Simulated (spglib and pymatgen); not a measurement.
# Lu₂(Ga₃Co)₃ structure problem

```cif
data_Co12Ga36Lu8
_chemical_formula_sum 'Lu8 Ga36 Co12'
_space_group_name_H-M_alt 'Cmcm'
_space_group_IT_number 63
_space_group_name_Hall '-C 2c 2'
_cell_length_a 12.69647
_cell_length_b 7.34357
_cell_length_c 9.34236
_cell_angle_alpha 90.000
_cell_angle_beta 90.000
_cell_angle_gamma 90.000
loop_
_atom_site_label
_atom_site_type_symbol
_atom_site_symmetry_multiplicity
_atom_site_Wyckoff_symbol
_atom_site_fract_x
_atom_site_fract_y
_atom_site_fract_z
_atom_site_occupancy
Lu1 Lu 8 g 0.16416 0.16740 0.25000 1
Ga1 Ga 16 h 0.33253 0.33365 0.07296 1
Ga2 Ga 8 f 0.00000 0.33335 0.05885 1
Ga3 Ga 4 c 0.00000 0.11953 0.75000 1
Ga4 Ga 8 g 0.39209 0.05627 0.25000 1
Co1 Co 4 a 0.00000 0.00000 0.00000 1
Co2 Co 8 e 0.32829 0.00000 0.00000 1
```

Question: Which lines does a powder of this crystal give with Fe Kα radiation (λ = 1.93735 Å)?

Answer: Simulated powder pattern, Fe Kα, λ = 1.93735 Å (kinematic, ideal powder, no thermal factors, no anomalous dispersion; the 30 strongest lines at most, above 1 %, up to 2θ = 90°):

```json
[
 {"2θ (°)": "21.24", "d (Å)": "5.256", "I/Imax (%)": "4.7", "hkl": "(111)"},
 {"2θ (°)": "32.93", "d (Å)": "3.417", "I/Imax (%)": "7.6", "hkl": "(021)"},
 {"2θ (°)": "32.97", "d (Å)": "3.413", "I/Imax (%)": "17", "hkl": "(311)"},
 {"2θ (°)": "35.54", "d (Å)": "3.174", "I/Imax (%)": "6.4", "hkl": "(400)"},
 {"2θ (°)": "37.56", "d (Å)": "3.009", "I/Imax (%)": "14", "hkl": "(221)"},
 {"2θ (°)": "43.26", "d (Å)": "2.628", "I/Imax (%)": "4.6", "hkl": "(222)"},
 {"2θ (°)": "43.30", "d (Å)": "2.625", "I/Imax (%)": "12", "hkl": "(402)"},
 {"2θ (°)": "47.53", "d (Å)": "2.404", "I/Imax (%)": "8.3", "hkl": "(130)"},
 {"2θ (°)": "47.61", "d (Å)": "2.400", "I/Imax (%)": "6.6", "hkl": "(510)"},
 {"2θ (°)": "48.14", "d (Å)": "2.375", "I/Imax (%)": "49", "hkl": "(023)"},
 {"2θ (°)": "48.17", "d (Å)": "2.374", "I/Imax (%)": "100", "hkl": "(313)"},
 {"2θ (°)": "49.01", "d (Å)": "2.336", "I/Imax (%)": "24", "hkl": "(004)"},
 {"2θ (°)": "49.18", "d (Å)": "2.328", "I/Imax (%)": "4.9", "hkl": "(131)"},
 {"2θ (°)": "49.23", "d (Å)": "2.326", "I/Imax (%)": "20", "hkl": "(421)"},
 {"2θ (°)": "51.63", "d (Å)": "2.224", "I/Imax (%)": "7.5", "hkl": "(223)"},
 {"2θ (°)": "53.90", "d (Å)": "2.137", "I/Imax (%)": "14", "hkl": "(132)"},
 {"2θ (°)": "53.97", "d (Å)": "2.135", "I/Imax (%)": "12", "hkl": "(512)"},
 {"2θ (°)": "54.41", "d (Å)": "2.119", "I/Imax (%)": "68", "hkl": "(330)"},
 {"2θ (°)": "54.49", "d (Å)": "2.116", "I/Imax (%)": "33", "hkl": "(600)"},
 {"2θ (°)": "61.25", "d (Å)": "1.902", "I/Imax (%)": "12", "hkl": "(423)"},
 {"2θ (°)": "69.16", "d (Å)": "1.707", "I/Imax (%)": "5.7", "hkl": "(622)"},
 {"2θ (°)": "75.54", "d (Å)": "1.582", "I/Imax (%)": "8.4", "hkl": "(043)"},
 {"2θ (°)": "75.63", "d (Å)": "1.580", "I/Imax (%)": "17", "hkl": "(623)"},
 {"2θ (°)": "76.23", "d (Å)": "1.569", "I/Imax (%)": "12", "hkl": "(334)"},
 {"2θ (°)": "76.30", "d (Å)": "1.568", "I/Imax (%)": "5.9", "hkl": "(604)"},
 {"2θ (°)": "76.94", "d (Å)": "1.557", "I/Imax (%)": "7.9", "hkl": "(006)"},
 {"2θ (°)": "82.13", "d (Å)": "1.475", "I/Imax (%)": "6.1", "hkl": "(425)"},
 {"2θ (°)": "85.02", "d (Å)": "1.433", "I/Imax (%)": "3.9", "hkl": "(026)"},
 {"2θ (°)": "85.05", "d (Å)": "1.433", "I/Imax (%)": "7.7", "hkl": "(316)"},
 {"2θ (°)": "88.26", "d (Å)": "1.391", "I/Imax (%)": "4.0", "hkl": "(732)"}
]
```

Coordinates from mp-1194094 of the Materials Project (computed, not measured). Analysis: spglib and pymatgen, 0.01 Å.
